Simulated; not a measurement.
## Fermi-contact shifts in LiMnAsO5

Aim: the shifts that the unpaired electrons of Mn give to the NMR lines of 7Li, 17O and 75As in LiMnAsO5 at 340 K.

Program: an electronic-structure code. Level of theory: DFT, r2SCAN, plane-wave PAW, default files (PAW set soft_2), collinear spin, scalar-relativistic. Results are calculated unless marked as measured.

## Step 1: Starting point

The cell holds 16 atoms: 2 As, 2 Mn, 10 O and 2 Li. Cell: a = 5.293 Å, b = 5.449 Å, c = 7.056 Å, α = 105.8°, β = 105.7°, γ = 103.0°.

The cell is a computed entry of the Materials Project; it need not be the form that is stable at ambient conditions. The atoms were relaxed beforehand at this level of theory at fixed cell, with all moments parallel.

## Step 2: The ferromagnetic state

With all Mn moments parallel, the spin density at each nucleus is that of the fully magnetised paramagnet.

The input, input.yaml:

```yaml
crystal:
  lattice:
    - [5.2934864607, 0.0, 0.0]
    - [-1.2291757213, 5.308176888, 0.0]
    - [-1.9116966496, -2.419916973, 6.3461730526]
  atoms:
    - { symbol: As, position: [0.6877040098, 0.8398657799, 0.2427639544] }
    - { symbol: As, position: [0.3122959902, 0.1601342201, 0.7572360456] }
    - { symbol: Mn, position: [0.0, 0.5, 0.5], spin: 3.0 }
    - { symbol: Mn, position: [0.0, 0.5, 0.0], spin: 3.0 }
    - { symbol: O, position: [0.0946762893, 0.4554567084, 0.2595900136] }
    - { symbol: O, position: [0.9053237107, 0.5445432916, 0.7404099864] }
    - { symbol: O, position: [0.0719608097, 0.1649497615, 0.8762265069] }
    - { symbol: O, position: [0.9280391903, 0.8350502385, 0.1237734931] }
    - { symbol: O, position: [0.2548863025, 0.3063955962, 0.5710569822] }
    - { symbol: O, position: [0.7451136975, 0.6936044038, 0.4289430178] }
    - { symbol: O, position: [0.3080039145, 0.8404714189, 0.6407981309] }
    - { symbol: O, position: [0.6919960855, 0.1595285811, 0.3592018691] }
    - { symbol: O, position: [0.629649058, 0.2964766018, 0.9476019756] }
    - { symbol: O, position: [0.370350942, 0.7035233982, 0.0523980244] }
    - { symbol: Li, position: [0.285780769, 0.1886392114, 0.2692233335] }
    - { symbol: Li, position: [0.714219231, 0.8113607886, 0.7307766665] }
magnetization:
  spin_polarized: true
kpoints:
  mp_grid: { grid: [5, 5, 4] }
scf:
  lower_state_search: "off"
  occupations: { method: fermi_dirac, width: 0.02 }
hamiltonian:
  xc: r2scan
output:
  efg:
    contact_densities: true
    quadrupole_moments_barn: { As: 0.311, Mn: 0.33, O: -0.02558, Li: -0.0401 }
  forces: false
  write_density: true
  write_potential: true
  elf: true
  volumetric_format: npy
```

Started as:

```console
$ dft run input.yaml --threads 4 --pin off --max-ram 8192MiB --backend cpu --events-out ev --progress --plain --runs-dir out
```

Numbers of over 12 decimals in the logs are rounded to 6 here.

The program printed:

```text
[a pick of lines, long numbers rounded; other set-up, energy and force rows are left out]
Functional definition: r2SCAN
Crystal: 16 atoms, lattice volume = 178.320 Å³
Basis set: ecut = 500 eV, 4501 PW (Γ), exchange–correlation on 160×160×216 points (64 copies of the dense FFT grid, shifted against one another)
Symmetry: 2 space group operations
Magnetic group: BNS 2.4 (UNI 4), of the structure as read, at distance tolerance 5.6e-5 Å
k-points: 51 of 100
Functional: x = r2scan, c = r2scan; τ floored in thin density (d = 2e-4 eV/Å³)
SCF iter   1: F=-23463.043003 eV  HF=-23645.964474 eV  |F-HF|=1.83e2  |Δ(HF+E_count)|=         —  Δρ=1.89e-1 (↑1.11e-1 ↓1.89e-1)  dr2=1.96e2  dr2_τ=5.37e-1  dr2_m=3.23e0  M=3.337 μB ∫|m|=4.096 μB  β_m=0.30  ethr=3.10e-3  ⟨swp⟩=6.0  Hψ=31352  notcnv=0  defer=87
preconditioner: auto → Kerker (q_TF=auto, 2.575 Å⁻¹)  [metal: Δε(μ)=0.005 eV  Ē_g=13.750 eV  σ=0.020 eV  W_gap=0.06  n_scr=50 (ndim 8)  ℏωp=25.8 eV  f_vac=0.012  D(μ)=10.30/eV (n_scr^D=102)]
SCF iter   2: F=-23615.016134 eV  HF=-23638.852339 eV  |F-HF|=2.38e1  |Δ(HF+E_count)|=    7.11e0  Δρ=8.17e-2 (↑7.40e-2 ↓8.17e-2)  dr2=3.18e1  dr2_τ=7.17e-1  dr2_m=7.11e-1  M=6.000 μB ∫|m|=6.501 μB  β_m=0.30  ethr=3.10e-3  ⟨swp⟩=4.0  Hψ=19333  notcnv=0  defer=1022  κ⁻¹=1.0e0(r=1)
preconditioner: auto → Resta (q_TF=auto, 2.575 Å⁻¹)  ε∞=4.1  [insulator: Δε(μ)=0.737 eV  Ē_g=14.700 eV  σ=0.020 eV  W_gap=1.00  n_scr=50 (ndim 8)  ℏωp=25.8 eV  f_vac=0.009  D(μ)=0.00/eV (n_scr^D=0)  ε∞_Penn≈4.1]
SCF iter   3: F=-23631.711505 eV  HF=-23635.395678 eV  |F-HF|=3.68e0  |Δ(HF+E_count)|=    3.46e0  Δρ=4.43e-2 (↑3.65e-2 ↓4.43e-2)  dr2=7.62e0  dr2_τ=1.51e-1  dr2_m=4.33e-1  M=6.000 μB ∫|m|=6.568 μB  β_m=1.20  ethr=3.10e-3  ⟨swp⟩=3.0  Hψ=17817  notcnv=0  defer=1170
SCF iter   4: F=-23634.938119 eV  HF=-23634.864034 eV  |F-HF|=7.41e-2  |Δ(HF+E_count)|=   5.32e-1  Δρ=1.90e-2 (↑1.78e-2 ↓1.90e-2)  dr2=2.02e0  dr2_τ=3.88e-2  dr2_m=1.79e-2  M=6.000 μB ∫|m|=6.646 μB  β_m=1.20  ethr=3.10e-3  ⟨swp⟩=2.7  Hψ=17487  notcnv=0  defer=1207  κ⁻¹=1.0e0(r=1)
SCF iter   5: F=-23635.418125 eV  HF=-23635.256665 eV  |F-HF|=1.61e-1  |Δ(HF+E_count)|=   3.93e-1  Δρ=1.38e-2 (↑1.37e-2 ↓1.38e-2)  dr2=1.01e0  dr2_τ=8.77e-3  dr2_m=1.08e-3  M=6.000 μB ∫|m|=6.622 μB  β_m=1.20  ethr=1.61e-3  ⟨swp⟩=2.4  Hψ=8501  notcnv=0  defer=1203  κ⁻¹=5.9e-2(r=2)
SCF iter   6: F=-23635.659842 eV  HF=-23635.624833 eV  |F-HF|=3.50e-2  |Δ(HF+E_count)|=   3.68e-1  Δρ=5.93e-3 (↑5.93e-3 ↓5.66e-3)  dr2=1.73e-1  dr2_τ=2.44e-3  dr2_m=2.17e-4  M=6.000 μB ∫|m|=6.570 μB  β_m=1.20  ethr=8.01e-4  ⟨swp⟩=2.8  Hψ=13689  notcnv=0  defer=1197  κ⁻¹=7.6e-3(r=3)
SCF iter   7: F=-23635.679857 eV  HF=-23635.683354 eV  |F-HF|=3.50e-3  |Δ(HF+E_count)|=   5.85e-2  Δρ=2.47e-3 (↑2.42e-3 ↓2.47e-3)  dr2=3.55e-2  dr2_τ=4.69e-4  dr2_m=7.98e-5  M=6.000 μB ∫|m|=6.533 μB  β_m=1.20  ethr=1.37e-4  ⟨swp⟩=2.3  Hψ=15156  notcnv=0  defer=1179  κ⁻¹=2.2e-3(r=4)
SCF iter   8: F=-23635.684512 eV  HF=-23635.682950 eV  |F-HF|=1.56e-3  |Δ(HF+E_count)|=   4.03e-4  Δρ=1.11e-3 (↑1.11e-3 ↓1.09e-3)  dr2=8.21e-3  dr2_τ=1.04e-4  dr2_m=2.81e-5  M=6.000 μB ∫|m|=6.518 μB  β_m=1.20  ethr=2.81e-5  ⟨swp⟩=2.5  Hψ=11490  notcnv=0  defer=1179  κ⁻¹=6.7e-4(r=5)
SCF iter   9: F=-23635.686236 eV  HF=-23635.684154 eV  |F-HF|=2.08e-3  |Δ(HF+E_count)|=   1.20e-3  Δρ=6.70e-4 (↑6.70e-4 ↓6.70e-4)  dr2=1.88e-3  dr2_τ=3.19e-5  dr2_m=3.35e-6  M=6.000 μB ∫|m|=6.512 μB  β_m=1.20  ethr=6.51e-6  ⟨swp⟩=3.0  Hψ=12932  notcnv=0  defer=1179  κ⁻¹=2.0e-4(r=6)
SCF iter  10: F=-23635.686490 eV  HF=-23635.685871 eV  |F-HF|=6.19e-4  |Δ(HF+E_count)|=   1.72e-3  Δρ=4.61e-4 (↑4.15e-4 ↓4.61e-4)  dr2=8.67e-4  dr2_τ=1.19e-5  dr2_m=5.38e-6  M=6.000 μB ∫|m|=6.509 μB  β_m=1.20  ethr=1.49e-6  ⟨swp⟩=2.0  Hψ=12840  notcnv=0  defer=1179  κ⁻¹=2.0e-5(r=7)
SCF iter  11: F=-23635.686644 eV  HF=-23635.686674 eV  |F-HF|=3.00e-5  |Δ(HF+E_count)|=   8.03e-4  Δρ=1.27e-4 (↑1.27e-4 ↓1.09e-4)  dr2=1.02e-4  dr2_τ=1.13e-6  dr2_m=2.19e-6  M=6.000 μB ∫|m|=6.507 μB  β_m=1.20  ethr=6.88e-7  ⟨swp⟩=2.0  Hψ=14758  notcnv=0  defer=1179  κ⁻¹=4.2e-6(r=8)
SCF iter  12: F=-23635.686672 eV  HF=-23635.686671 eV  |F-HF|=1.20e-6  |Δ(HF+E_count)|=   3.55e-6  Δρ=6.71e-5 (↑6.26e-5 ↓6.71e-5)  dr2=2.34e-5  dr2_τ=4.14e-7  dr2_m=9.31e-8  M=6.000 μB ∫|m|=6.507 μB  β_m=1.20  ethr=8.09e-8  ⟨swp⟩=2.5  Hψ=14019  notcnv=0  defer=1179  κ⁻¹=1.2e-5(r=8)
SCF iter  13: F=-23635.686768 eV  HF=-23635.686755 eV  |F-HF|=1.28e-5  |Δ(HF+E_count)|=   8.44e-5  Δρ=4.23e-5 (↑3.79e-5 ↓4.23e-5)  dr2=5.14e-6  dr2_τ=1.44e-7  dr2_m=9.43e-8  M=6.000 μB ∫|m|=6.507 μB  β_m=1.20  ethr=1.86e-8  ⟨swp⟩=2.0  Hψ=13875  notcnv=0  defer=1179  κ⁻¹=3.8e-6(r=8)
SCF iter  14: F=-23635.686769 eV  HF=-23635.686766 eV  |F-HF|=3.04e-6  |Δ(HF+E_count)|=   1.12e-5  Δρ=2.55e-5 (↑2.55e-5 ↓2.36e-5)  dr2=3.17e-6  dr2_τ=4.15e-8  dr2_m=1.44e-8  M=6.000 μB ∫|m|=6.507 μB  β_m=1.20  ethr=4.08e-9  ⟨swp⟩=2.0  Hψ=13604  notcnv=0  defer=1179  κ⁻¹=5.1e-6(r=8)
SCF iter  15: F=-23635.686770 eV  HF=-23635.686770 eV  |F-HF|=2.93e-8  |Δ(HF+E_count)|=   3.85e-6  Δρ=6.37e-6 (↑6.06e-6 ↓6.37e-6)  dr2=2.40e-7  dr2_τ=4.68e-9  dr2_m=4.65e-9  M=6.000 μB ∫|m|=6.507 μB  β_m=1.20  ethr=2.52e-9  ⟨swp⟩=2.0  Hψ=13577  notcnv=0  defer=1179  κ⁻¹=9.2e-6(r=8)
[...]
Magnetization: 6.0000 μB (66.0000 up, 60.0000 down)
Absolute magnetization: 6.5308 μB (∫|ρ↑−ρ↓|, with the PAW one-centre terms)
Per-site moments (μB) at R_I (Å): [(0.00350616, 0.696075), (0.00350616, 0.696075), (2.490675, 0.769312), (2.462266, 0.767858), (0.123099, 0.767858), (0.123099, 0.767858), (-0.012685, 0.703178), (-0.012685, 0.703178), (0.00885301, 0.704597), (0.00885301, 0.704597), (-0.014661, 0.702440), (-0.014661, 0.702440), (0.00873175, 0.696075), (0.00873175, 0.696075), (0.00236833, 0.806405), (0.00236833, 0.806405)]
Free energy (F): -23635.686770 eV
Fermi energy:    6.852413 eV
--- PAW observables at the nuclei: V_zz in 10²¹ V/m², potentials from the cell's mean, atoms counted from 1 ---
  atom   1  As V_zz =    -2.302106   η = 0.4505   by run symmetry: allowed   C_q = -17.3117 MHz
            electrostatic potential = -4510.505409 V   contact ρ = 235250.426821 e/Å³   contact ρ_s (e/Å³): all electrons +0.743973, valence +0.702202
  atom   2  As V_zz =    -2.302106   η = 0.4505   by run symmetry: allowed   C_q = -17.3117 MHz
            electrostatic potential = -4510.505409 V   contact ρ = 235250.426821 e/Å³   contact ρ_s (e/Å³): all electrons +0.743973, valence +0.702202
  atom   3  Mn V_zz =    -9.393268   η = 0.1538   by run symmetry: allowed   C_q = -74.9523 MHz
            electrostatic potential = -3023.885048 V   contact ρ = 87709.504990 e/Å³   contact ρ_s (e/Å³): all electrons -2.123988, valence +4.492770
  atom   4  Mn V_zz =    -8.623346   η = 0.3951   by run symmetry: allowed   C_q = -68.8088 MHz
            electrostatic potential = -3023.955137 V   contact ρ = 87710.105553 e/Å³   contact ρ_s (e/Å³): all electrons -2.084981, valence +4.455544
  atom   5  O  V_zz =    +9.310816   η = 0.6719   by run symmetry: allowed   C_q = -5.7589 MHz
            electrostatic potential = -622.337299 V   contact ρ = 2152.672077 e/Å³   contact ρ_s (e/Å³): all electrons +0.385577, valence +0.637896
  atom   6  O  V_zz =    +9.310816   η = 0.6719   by run symmetry: allowed   C_q = -5.7589 MHz
            electrostatic potential = -622.337299 V   contact ρ = 2152.672077 e/Å³   contact ρ_s (e/Å³): all electrons +0.385577, valence +0.637896
  atom   7  O  V_zz =   +13.096024   η = 0.5894   by run symmetry: allowed   C_q = -8.1002 MHz
            electrostatic potential = -620.980305 V   contact ρ = 2153.183969 e/Å³   contact ρ_s (e/Å³): all electrons +0.086251, valence +0.053252
  atom   8  O  V_zz =   +13.096024   η = 0.5894   by run symmetry: allowed   C_q = -8.1002 MHz
            electrostatic potential = -620.980305 V   contact ρ = 2153.183969 e/Å³   contact ρ_s (e/Å³): all electrons +0.086251, valence +0.053252
  atom   9  O  V_zz =   +13.593095   η = 0.3949   by run symmetry: allowed   C_q = -8.4076 MHz
            electrostatic potential = -620.927784 V   contact ρ = 2152.853821 e/Å³   contact ρ_s (e/Å³): all electrons +0.102676, valence +0.119456
  atom  10  O  V_zz =   +13.593095   η = 0.3949   by run symmetry: allowed   C_q = -8.4076 MHz
            electrostatic potential = -620.927784 V   contact ρ = 2152.853821 e/Å³   contact ρ_s (e/Å³): all electrons +0.102676, valence +0.119456
  atom  11  O  V_zz =   +13.815617   η = 0.6314   by run symmetry: allowed   C_q = -8.5453 MHz
            electrostatic potential = -621.111928 V   contact ρ = 2152.823184 e/Å³   contact ρ_s (e/Å³): all electrons +0.088587, valence +0.050957
  atom  12  O  V_zz =   +13.815617   η = 0.6314   by run symmetry: allowed   C_q = -8.5453 MHz
            electrostatic potential = -621.111928 V   contact ρ = 2152.823184 e/Å³   contact ρ_s (e/Å³): all electrons +0.088587, valence +0.050957
  atom  13  O  V_zz =   +14.406636   η = 0.2892   by run symmetry: allowed   C_q = -8.9108 MHz
            electrostatic potential = -621.218258 V   contact ρ = 2152.895234 e/Å³   contact ρ_s (e/Å³): all electrons +0.142011, valence +0.155772
  atom  14  O  V_zz =   +14.406636   η = 0.2892   by run symmetry: allowed   C_q = -8.9108 MHz
            electrostatic potential = -621.218258 V   contact ρ = 2152.895234 e/Å³   contact ρ_s (e/Å³): all electrons +0.142011, valence +0.155772
  atom  15  Li V_zz =    -0.161151   η = 0.6769   by run symmetry: allowed   C_q = +0.1563 MHz
            electrostatic potential = -170.307493 V   contact ρ = 93.955054 e/Å³   contact ρ_s (e/Å³): all electrons +0.031545, valence +0.029981
  atom  16  Li V_zz =    -0.161151   η = 0.6769   by run symmetry: allowed   C_q = +0.1563 MHz
            electrostatic potential = -170.307493 V   contact ρ = 93.955054 e/Å³   contact ρ_s (e/Å³): all electrons +0.031545, valence +0.029981
--- Band table (eV; the first three rows and the last of 102) ---
  k-point 0 ↑: bands = ["-78.8540", "-78.7841", "-46.4076", "-46.3175", "-46.2993", "-46.2419", "-46.1269", "-46.0733", "-38.6563", "-38.6557", "-31.4501", "-31.4494", "-31.4446", "-31.4446", "-31.4292", "-31.4291", "-31.3380", "-31.3379", "-31.3131", "-31.3130", "-15.5264", "-15.0124", "-13.4771", "-13.1940", "-13.1327", "-13.0906", "-12.8931", "-12.8261", "-11.7543", "-11.2540", "-3.9206", "-3.4348", "-0.9610", "-0 [...]
  k-point 1 ↑: bands = ["-78.8540", "-78.7841", "-46.4076", "-46.3175", "-46.2993", "-46.2419", "-46.1265", "-46.0737", "-38.6562", "-38.6558", "-31.4501", "-31.4494", "-31.4447", "-31.4444", "-31.4292", "-31.4290", "-31.3380", "-31.3379", "-31.3132", "-31.3129", "-15.4632", "-15.1019", "-13.4157", "-13.2121", "-13.1376", "-13.0979", "-12.9129", "-12.8324", "-11.6672", "-11.3168", "-3.8871", "-3.5625", "-0.8073", "-0 [...]
  k-point 2 ↑: bands = ["-78.8540", "-78.7841", "-46.4076", "-46.3175", "-46.2993", "-46.2419", "-46.1261", "-46.0741", "-38.6561", "-38.6560", "-31.4501", "-31.4494", "-31.4447", "-31.4444", "-31.4292", "-31.4290", "-31.3380", "-31.3379", "-31.3132", "-31.3128", "-15.3199", "-15.2702", "-13.3079", "-13.2798", "-13.1443", "-13.1011", "-12.9370", "-12.8331", "-11.4823", "-11.4789", "-3.7842", "-3.7503", "-0.6095", "-0 [...]
  k-point 50 ↓: bands = ["-74.8355", "-74.8141", "-42.3574", "-42.3495", "-42.2851", "-42.2664", "-42.1425", "-42.1122", "-38.6512", "-38.6507", "-31.4473", "-31.4469", "-31.4418", "-31.4417", "-31.4243", "-31.4241", "-31.3341", "-31.3339", "-31.3090", "-31.3089", "-15.3412", "-15.0326", "-13.4387", "-13.3361", "-13.2025", "-13.1142", "-12.9218", "-12.8950", "-11.3835", "-11.0379", "-3.5566", "-3.3767", "-0.5009", "- [...]
[key lines of the parts left out:]
SCF converged after 17 iterations
```

It took 88 s on 4 threads of Intel Xeon Platinum 8259CL at 2.50GHz (Skylake/Cascade Lake), shared host; peak memory 2 GiB.

The cell holds 6.00 μB on 2 Mn, so S = 1.50. The contact field is B = (2μ₀/3) μB ρ_s, 7.769 T for 1 e/Å³, and A_iso = γB/(2πS) sums over all ions. The valence part leaves out the polarisation of the shells that the files keep in the core (H has none; for Li and Na most or all inner electrons count as valence):

| site | atom | atoms in cell | links to Mn | field (T) | valence part (T) | A_iso (MHz) |
| --- | --- | --- | --- | --- | --- | --- |
| Li | 15 | 2 | 4 Mn through links of 94 to 102° (2) and 113 to 117° (3) | 0.245 | 0.233 | 2.70 |
| O(1) | 5 | 2 | bonded to 2 Mn at 1.86 Å | 3.00 | 4.96 | -11.5 |
| O(2) | 7 | 2 | bonded to 1 Mn at 1.97 Å | 0.670 | 0.414 | -2.58 |
| O(3) | 9 | 2 | bonded to 1 Mn at 1.94 Å | 0.798 | 0.928 | -3.07 |
| O(4) | 11 | 2 | bonded to 1 Mn at 1.96 Å | 0.688 | 0.396 | -2.65 |
| O(5) | 13 | 2 | bonded to 1 Mn at 1.90 Å | 1.10 | 1.21 | -4.25 |
| As | 1 | 2 | 4 Mn through links of 122° (1), 131° (2) and 141° (1) | 5.78 | 5.46 | 28.2 |

Spin density in the ac plane at fractional y = 0.160, with atoms of As and O and Li within 0.2 Å of it.

Ten even steps from '0' (-0.050 e/Å³) to '9' (0.021 e/Å³), each cell a mean:
```
788777667887676
688777667986666
766777678876666
997777778776667
777766777777677
777777777777777
777776777777777
777866677777777
678866677777767
678876777777666
677777777796566
777777777670366
777777777893567
777777777997667
777777777777777
777777777777777
777777777777777
777777777777777
777777767777677
```
Columns run along a (5.3 Å), rows up along c (7.1 Å). Atoms in or near the plane, at fractional coordinates: As at (0.31, 0.76), O at (0.07, 0.88), O at (0.69, 0.36), Li at (0.29, 0.27).

(Continued in part 2 of 2.)

[Logs are printed without paths, hosts, clocks, repeated set-up lines and the standing remarks that a program may print on its own settings, such as how far it seeks lower states.]

[Hosts, paths, dates, database ids (printed as entryN), source tags and the programs' standing remarks are cut or masked in the printed files.]
